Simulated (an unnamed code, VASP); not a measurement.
## BAs in two plane-wave programs

Wanted: the spread between two codes on one cell, functional and k mesh. The cell comes out of the VASP series on this material, whose earlier steps may have relaxed, scaled or displaced it; both programs get it as it stands.

Calculated with the unnamed code; plane waves, with VASP 6.6.1 beside it; elastic constants at PBE.

### 1. The structure

The structure is cubic, space group F-43m (No. 216). Conventional cell: a = 4.817 Å, b = 4.817 Å, c = 4.817 Å, α = 90.00°, β = 90.00°, γ = 90.00°. Nearest to B lie 4 As at 2.09 Å. As has 4 B at 2.09 Å nearest. Farther neighbours are not listed.

### 2. VASP: elastic constants, PBE

Elastic constants are differences of stresses under small strains, so they test the stress and the mesh.

Lines of VASP's logs that name or quote its potential files are left out.

INCAR reads:

```
SYSTEM = BAs
PREC = Accurate
ENCUT = 500
EDIFF = 1E-07
NELM = 100
ISMEAR = 0
SIGMA = 0.05
LREAL = .FALSE.
ALGO = Normal
GGA = PE
NBANDS = 10
LORBIT = 11
LWAVE = .FALSE.
LCHARG = .FALSE.
KPAR = 2
IBRION = 6
NFREE = 2
POTIM = 0.015
ISIF = 3
NSW = 1
```

POSCAR reads:

```
BAs
1.0
    0.0000000000      2.4084771865      2.4084771865
    2.4084771865      0.0000000000      2.4084771865
    2.4084771865      2.4084771865      0.0000000000
B As
1 1
Direct
    0.0000000000      0.0000000000      0.0000000000
    0.2500000000      0.2500000000      0.2500000000
```

KPOINTS reads:

```
Automatic mesh
0
Gamma
8 8 8
0 0 0
```

The projector-augmented-wave data sets are B and As (PBE family, release 64).

Launch:

```sh
$ mpirun -np 2 vasp_std
```

Numbers of over 12 decimals in the logs are rounded to 6 here.

What it wrote:

```text
[banner, memory and clock lines left out]
running    2 mpi-ranks, on    1 nodes
 distrk:  each k-point on    1 cores,    2 groups
 distr:  one band on    1 cores,    1 groups

 POSCAR found type information on POSCAR B As
 POSCAR found :  2 types and       2 ions
 LDA part: xc-table for (Slater+PW92), standard interpolation
 POSCAR, INCAR and KPOINTS ok, starting setup
 FFT: planning ... GRIDC
 FFT: planning ... GRID_SOFT
 FFT: planning ... GRID
 WAVECAR not read
 entering main loop
       N       E                     dE             d eps       ncg     rms          rms(c)
DAV:   1     0.125181415647E+02    0.12518E+02   -0.38329E+03   580   0.688E+02
DAV:   2    -0.112506061339E+02   -0.23769E+02   -0.22400E+02   782   0.103E+02
DAV:   3    -0.120014399067E+02   -0.75083E+00   -0.74896E+00   670   0.180E+01
DAV:   4    -0.120037831325E+02   -0.23432E-02   -0.23431E-02   710   0.112E+00
DAV:   5    -0.120037867224E+02   -0.35899E-05   -0.35899E-05   692   0.423E-02    0.476E+00
DAV:   6    -0.114677865994E+02    0.53600E+00   -0.15674E+00   624   0.541E+00    0.232E+00
DAV:   7    -0.114143651472E+02    0.53421E-01   -0.17691E-01   696   0.223E+00    0.958E-01
DAV:   8    -0.114079519063E+02    0.64132E-02   -0.20476E-02   644   0.859E-01    0.979E-02
DAV:   9    -0.114082480818E+02   -0.29618E-03   -0.74423E-04   662   0.168E-01    0.565E-02
DAV:  10    -0.114084167361E+02   -0.16865E-03   -0.22361E-04   636   0.964E-02    0.132E-02
DAV:  11    -0.114084224357E+02   -0.56996E-05   -0.61778E-06   716   0.177E-02    0.108E-02
DAV:  12    -0.114084224950E+02   -0.59327E-07   -0.29180E-06   634   0.991E-03    0.319E-03
DAV:  13    -0.114084225523E+02   -0.57334E-07   -0.83288E-08   548   0.204E-03
   1 F= -.11408423E+02 E0= -.11408423E+02  d E =-.738676E-16
[... from here on, the cycles between the ionic steps are left out ...]
   2 F= -.11403247E+02 E0= -.11403247E+02  d E =-.565136E-17
   3 F= -.11403158E+02 E0= -.11403158E+02  d E =-.314181E-12
   4 F= -.11403247E+02 E0= -.11403247E+02  d E =-.563701E-17
   7 F= -.11403158E+02 E0= -.11403158E+02  d E =-.314213E-12
   8 F= -.11405282E+02 E0= -.11405282E+02  d E =-.377633E-15
   9 F= -.11405283E+02 E0= -.11405283E+02  d E =-.377616E-15
  10 F= -.11405282E+02 E0= -.11405282E+02  d E =-.378406E-15
  11 F= -.11405283E+02 E0= -.11405283E+02  d E =-.377504E-15
  12 F= -.11405283E+02 E0= -.11405283E+02  d E =-.378080E-15
  13 F= -.11405283E+02 E0= -.11405283E+02  d E =-.377697E-15
  14 F= -.11406617E+02 E0= -.11406617E+02  d E =-.313390E-17
  15 F= -.11406617E+02 E0= -.11406617E+02  d E =-.310215E-17
  16 F= -.11406617E+02 E0= -.11406617E+02  d E =-.313652E-17
 Finite differences progress:
  Degree of freedom:   8/  8
  Displacement:        1/  2
  Total:              15/ 16
 bond charge predicted
       N       E                     dE             d eps       ncg     rms          rms(c)
DAV:   1    -0.114061831685E+02    0.43401E-03   -0.26748E-01  1968   0.280E+00    0.148E-01
DAV:   2    -0.114066443984E+02   -0.46123E-03   -0.56768E-03  2188   0.537E-01    0.817E-02
DAV:   3    -0.114066159737E+02    0.28425E-04   -0.62243E-05  2294   0.559E-02    0.151E-02
DAV:   4    -0.114066169468E+02   -0.97306E-06   -0.34105E-06  2276   0.128E-02    0.376E-03
DAV:   5    -0.114066171706E+02   -0.22381E-06   -0.24138E-07  2186   0.354E-03    0.365E-04
DAV:   6    -0.114066171775E+02   -0.69593E-08   -0.10052E-08  1272   0.701E-04
  17 F= -.11406617E+02 E0= -.11406617E+02  d E =-.311979E-17
 Finite differences progress:
  Degree of freedom:   8/  8
  Displacement:        2/  2
  Total:              16/ 16
```

Parts of OUTCAR (step 2):

```text
ion  position               nearest neighbor table
   1  0.000  0.000  0.000-   2 2.09   2 2.09   2 2.09   2 2.09
   2  0.250  0.250  0.250-   1 2.09   1 2.09   1 2.09   1 2.09

  LATTYP: Found a face centered cubic cell.
 ALAT       =     4.8169543730

 Subroutine GETGRP returns: Found 24 space group operations
 (whereof 24 operations were pure point group operations)

The static configuration has the point symmetry T_d .

 Found     29 irreducible k-points:

   k-points           NKPTS =     29   k-points in BZ     NKDIM =     29   number of bands    NBANDS=     10

   dimension x,y,z NGX =    28 NGY =   28 NGZ =   28
   dimension x,y,z NGXF=    56 NGYF=   56 NGZF=   56

   ENCUT  =  500.0 eV  36.75 Ry    6.06 a.u.   6.21  6.21  6.21*2*pi/ulx,y,z

   NELECT =       8.0000    total number of electrons

 k-points in reciprocal lattice and weights: Automatic mesh
   0.00000000  0.00000000  0.00000000       0.002
   0.12500000  0.00000000  0.00000000       0.016
   0.25000000  0.00000000  0.00000000       0.016
   0.37500000  0.00000000  0.00000000       0.016
   0.50000000  0.00000000  0.00000000       0.008
   0.12500000  0.12500000  0.00000000       0.012
   0.25000000  0.12500000  0.00000000       0.047
   0.37500000  0.12500000  0.00000000       0.047
   0.50000000  0.12500000  0.00000000       0.047
[...]
-0.37500000  0.50000000  0.12500000       0.023
  -0.25000000  0.50000000  0.25000000       0.012

 average (electrostatic) potential at core
       1 -27.0965       2 -49.0211

 E-fermi :   6.2362

 k-point     1 :       0.0000    0.0000    0.0000
  band No.  band energies     occupation
      1      -9.3223      2.00000
      2       5.7525      2.00000
      3       5.8574      2.00000
      4       5.9601      2.00000
      5       9.0151      0.00000
      6       9.0946      0.00000
      7       9.1771      0.00000
      8      10.2247      0.00000
      9      15.3169      0.00000
    ...

 k-point     2 :       0.1250    0.0000    0.0000
  band No.  band energies     occupation
      1      -9.0719      2.00000
      2       3.8709      2.00000
      3       5.3948      2.00000
      4       5.5144      2.00000
      5       9.1671      0.00000
      6       9.5928      0.00000
      7       9.7006      0.00000
      8      11.5738      0.00000
      9      16.2387      0.00000
    ...

 k-point     3 :       0.2500    0.0000    0.0000
  band No.  band energies     occupation
      1      -8.3436      2.00000
      2       0.9637      2.00000
      3       4.6947      2.00000
      4       4.8042      2.00000
      5       8.8038      0.00000
      6      10.3872      0.00000
      7      10.5213      0.00000
      8      13.5734      0.00000
      9      16.9674      0.00000
    ...

  Total        0.0003521      0.0035328      0.0035328      0.0000000      0.1000141      0.0000000
  in kB        0.0201878      0.2025688      0.2025688      0.0000000      5.7347438      0.0000000
  external PRESSURE =       0.1417751 kB  Pullay stress =       0.0000000 kB

  energy-cutoff  :      500.00
  volume of cell :       27.94
      direct lattice vectors                 reciprocal lattice vectors
     0.000000000  2.408477186  2.408477186    -0.207600057  0.207600057  0.207600057
     2.408477186  0.000000000  2.408477186     0.207600057 -0.207600057  0.207600057
     2.408477186  2.408477186  0.000000000     0.207600057  0.207600057 -0.207600057

 POSITION                                       TOTAL-FORCE (eV/Angst)
 -----------------------------------------------------------------------------------
      0.00000      0.00000      0.00000        -0.240722     -0.000000     -0.000000
      1.18924      1.20424      1.20424         0.240722      0.000000      0.000000
 -----------------------------------------------------------------------------------
    total drift:                               -0.000035     -0.000000     -0.000000

  FREE ENERGIE OF THE ION-ELECTRON SYSTEM (eV)
  ---------------------------------------------------
  free  energy   TOTEN  =       -11.4066171775 eV

  energy  without entropy=      -11.4066171775  energy(sigma->0) =      -11.40661718

  SYMMETRIZED ELASTIC MODULI (kBar)
 Direction    XX          YY          ZZ          XY          YZ          ZX
 --------------------------------------------------------------------------------
 XX        2659.6907    648.3103    648.3103     -0.0000      0.0000     -0.0000
 YY         648.3103   2659.6907    648.3103     -0.0000      0.0000     -0.0000
 ZZ         648.3103    648.3103   2659.6907      0.0000      0.0000      0.0000
 XY          -0.0000     -0.0000      0.0000   1600.7914      0.0000      0.0000
 YZ           0.0000      0.0000      0.0000      0.0000   1600.7914      0.0000
 ZX          -0.0000     -0.0000      0.0000      0.0000      0.0000   1600.7914
 --------------------------------------------------------------------------------

 Eigenvectors and eigenvalues of the dynamical matrix
 ----------------------------------------------------

   1 f  =   20.374897 THz   128.019252 2PiTHz  679.633401 cm-1    84.263764 meV
             X         Y         Z           dx          dy          dz
      0.000000  0.000000  0.000000     0.934826   -0.000000    0.000000
      1.204239  1.204239  1.204239    -0.355106    0.000000    0.000000

   2 f  =   20.374897 THz   128.019252 2PiTHz  679.633401 cm-1    84.263764 meV
             X         Y         Z           dx          dy          dz
      0.000000  0.000000  0.000000     0.000000    0.934826    0.000000
      1.204239  1.204239  1.204239     0.000000   -0.355106    0.000000

   3 f  =   20.374897 THz   128.019252 2PiTHz  679.633401 cm-1    84.263764 meV
             X         Y         Z           dx          dy          dz
      0.000000  0.000000  0.000000    -0.000000    0.000000   -0.934826
      1.204239  1.204239  1.204239     0.000000    0.000000    0.355106

   4 f/i=    0.000007 THz     0.000041 2PiTHz    0.000220 cm-1     0.000027 meV
             X         Y         Z           dx          dy          dz
      0.000000  0.000000  0.000000     0.216531    0.279217   -0.035391
      1.204239  1.204239  1.204239     0.570023    0.735046   -0.093169

   5 f/i=    0.000007 THz     0.000042 2PiTHz    0.000220 cm-1     0.000027 meV
             X         Y         Z           dx          dy          dz
      0.000000  0.000000  0.000000     0.045698    0.009183    0.352034
      1.204239  1.204239  1.204239     0.120300    0.024174    0.926738

   6 f/i=    0.000007 THz     0.000042 2PiTHz    0.000220 cm-1     0.000027 meV
             X         Y         Z           dx          dy          dz
      0.000000  0.000000  0.000000     0.277717   -0.219212   -0.030332
      1.204239  1.204239  1.204239     0.731096   -0.577081   -0.079850

 ELASTIC MODULI CONTR FROM IONIC RELAXATION (kBar)
 Direction    XX          YY          ZZ          XY          YZ          ZX
 --------------------------------------------------------------------------------
 XX          -0.0000      0.0000      0.0000      0.0000     -0.0000      0.0000
 YY           0.0000     -0.0000     -0.0000      0.0000      0.0000     -0.0000
 ZZ           0.0000     -0.0000     -0.0000     -0.0000      0.0000      0.0000
 XY           0.0000      0.0000     -0.0000   -158.6909      0.0000      0.0000
 YZ          -0.0000      0.0000      0.0000      0.0000   -158.6909      0.0000
 ZX           0.0000     -0.0000      0.0000      0.0000      0.0000   -158.6909
 --------------------------------------------------------------------------------

 TOTAL ELASTIC MODULI (kBar)
 Direction    XX          YY          ZZ          XY          YZ          ZX
 --------------------------------------------------------------------------------
 XX        2659.6907    648.3103    648.3103     -0.0000      0.0000     -0.0000
 YY         648.3103   2659.6907    648.3103      0.0000      0.0000     -0.0000
 ZZ         648.3103    648.3103   2659.6907      0.0000      0.0000      0.0000
 XY          -0.0000      0.0000      0.0000   1442.1005      0.0000      0.0000
 YZ           0.0000      0.0000      0.0000      0.0000   1442.1005      0.0000
 ZX          -0.0000     -0.0000      0.0000      0.0000      0.0000   1442.1005
 --------------------------------------------------------------------------------

 total charge
# of ion       s       p       d       tot
------------------------------------------
    1        0.657   1.153   0.000   1.810
    2        1.173   1.642   0.083   2.899
--------------------------------------------------
tot          1.830   2.795   0.083   4.709

[... 3 further parts left out ...]
```

[end of part 1 of 2]

[Lines on the potential files, build, host, timing and source positions are cut from VASP's logs without a mark.]

[Logs are printed without paths, hosts, clocks, repeated set-up lines and the standing remarks that a program may print on its own settings, such as how far it seeks lower states.]

[Hosts, paths, dates, database ids (printed as entryN), source tags and the programs' standing remarks are cut or masked in the printed files.]
